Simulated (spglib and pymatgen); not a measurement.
A powder of Sr2NiClO3 is tetragonal.

Simulated powder pattern, Cu Kα, λ = 1.54184 Å (kinematic, ideal powder, no thermal factors, no anomalous dispersion; the 18 strongest lines at most, above 1 %, up to 2θ = 90°):

| 2θ (°) | I/Imax (%) |
|---|---|
| 6.04 | 28 |
| 12.10 | 29 |
| 29.28 | 29 |
| 32.39 | 92 |
| 33.55 | 100 |
| 38.43 | 24 |
| 40.93 | 26 |
| 43.28 | 9.9 |
| 46.47 | 50 |
| 55.09 | 10.0 |
| 55.47 | 11 |
| 55.88 | 10 |
| 58.53 | 39 |
| 61.83 | 11 |
| 65.37 | 10 |
| 67.82 | 15 |
| 75.19 | 9.1 |
| 77.18 | 14 |

**Question.** What lattice and cell parameters give these lines?

**Answer.** Centring P, a = b = 3.9085 Å, c = 14.6324 Å, α = β = γ = 90.00°. Lines: 6.04° (001), 12.10° (002), 29.28° (103), 32.39° (110), 33.55° (104), 38.43° (105), 40.93° (114), 43.28° (007), 46.47° (200), 55.09° (117), 55.47° (108), 55.88° (213), 58.53° (214), 61.83° (215), 65.37° (207), 67.82° (220), 75.19° (218), 77.18° (310). The structure behind the pattern has space group P4/nmm, origin choice 1 (No. 129); the lines alone need not fix it.

Structure: Materials Project mp-1104703, relaxed with DFT. By spglib and pymatgen, symprec 0.01 Å.
